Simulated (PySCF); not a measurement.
Gas-phase reaction: 2 InCl2 + 2 C3H8 ⇌ 2 InH2Cl + Cl2 + 2 C3H6 (propylene)

Method: PySCF energies plus ideal-gas RRHO corrections (1 bar). † marks an energy on the PBE0/def2-TZVP geometry and frequencies. Open shells (unrestricted): InCl2 (multiplicity 2); the rest are closed-shell singlets. In: scalar-relativistic def2 core potential, no spin-orbit coupling. InCl2, InH2Cl: computed as isolated molecules; such fragments, hydroxides, amides, oligomers or adducts are transient or little studied in the gas.

PBE0/def2-SVP† gives ΔH°(298 K) = 572 kJ.

Problem. What do M06-2X/def2-TZVP†, LDA/def2-TZVP†, ωB97M-V/def2-TZVP† give?

Solution. M06-2X/def2-TZVP†: 554 kJ; LDA/def2-TZVP†: 513 kJ; ωB97M-V/def2-TZVP†: 494 kJ. For scale, ΔH°(298 K) is 572 kJ at this level, 494 kJ at ωB97M-V/def2-TZVP†, and runs from 481 to 600 kJ over the 18 levels computed.
